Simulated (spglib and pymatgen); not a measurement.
The cell below is in an arbitrary setting: basis, origin, orientation and order of atoms are not standard.

```yaml
crystal:
  lattice:
    - [-0.38192, -0.20414, 9.12323]
    - [4.08825, 2.76061, 0.23292]
    - [-2.79006, 3.09145, 12.33141]
  atoms:
    - { symbol: Cu, position: [0.54174, 0.05751, 0.73318] }
    - { symbol: Cu, position: [0.29418, 0.30833, 0.23155] }
    - { symbol: Cu, position: [0.54337, 0.55751, 0.82857] }
    - { symbol: Cu, position: [0.04337, 0.05751, 0.82857] }
    - { symbol: Cu, position: [0.79418, 0.30670, 0.23155] }
    - { symbol: Cu, position: [0.04174, 0.55751, 0.73318] }
    - { symbol: Cu, position: [0.29418, 0.80670, 0.23155] }
    - { symbol: Cu, position: [0.79418, 0.80833, 0.23155] }
    - { symbol: Pd, position: [0.54337, 0.55751, 0.22903] }
    - { symbol: Pd, position: [0.04337, 0.05751, 0.22903] }
    - { symbol: Sm, position: [0.04337, 0.05751, 0.60043] }
    - { symbol: Sm, position: [0.54337, 0.55751, 0.60043] }
```

Question: Determine the space group and list the independent atoms.

Answer: Trigonal, point group 3m, Pearson symbol hR6; the primitive cell holds 6 atoms. Sites, in one of the equivalent choices of origin:

Space group R3m, hexagonal axes (No. 160); a = b = 4.939 Å, c = 13.016 Å, α = β = 90.00°, γ = 120.00°

```
atom  site  symmetry       x       y       z
----  ----  --------  ------  ------  ------
Sm      3a        3m  0.0000  0.0000  0.0003
Cu      9b        .m  0.1672  0.3344  0.2020
Cu      3a        3m  0.0000  0.0000  0.7721
Pd      3a        3m  0.0000  0.0000  0.3717
```

The structure is the DFT-relaxed one (GGA, GGA+U or r2SCAN) of Materials Project entry mp-1219099. (spglib and pymatgen; tolerance 0.01 Å.)
